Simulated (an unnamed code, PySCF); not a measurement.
Isomers of H4Si2: 1 is [SiH2]=[SiH2], 2 is [SiH][SiH3]; one conformer of each (the lowest of an xTB search), B3LYP-D3(BJ)/def2-TZVP minima.
Isomer 1 (charge 0, multiplicity 1):
```tsv
atom	x (Å)	y (Å)	z (Å)
Si	1.0725	0.0275	-0.1189
Si	-1.0725	-0.0275	0.1189
H	1.8271	1.1869	0.4026
H	1.8403	-1.2332	-0.0371
H	-1.8405	1.2331	0.0371
H	-1.8270	-1.1870	-0.4026
```
Isomer 2 (charge 0, multiplicity 1):
```
atom    x (Å)    y (Å)    z (Å)
----  -------  -------  -------
Si     1.7094   0.8071   0.0707
Si    -0.5790   0.1026  -0.0459
H      2.1073  -0.6597   0.1770
H     -1.5542   1.2139  -0.1800
H     -0.7620  -0.8072  -1.2105
H     -0.9215  -0.6568   1.1888
```

No zero-point or thermal terms.

Correlated levels freeze the cores. CBS(a, b) extrapolates the correlation energy as X⁻³ and adds the Hartree–Fock energy of set b. Rows in 6-31G* carry no dispersion term and start afresh at each structure (6-31G* with six Cartesian d functions).

Run with the unnamed code with Gaussian orbitals; PySCF for 6-31G* rows.

**Question.** Estimate the electronic energy of isomer 2 less that of isomer 1 that BP86/6-31G* returns for this input.

**Answer.** 8.6 kcal/mol
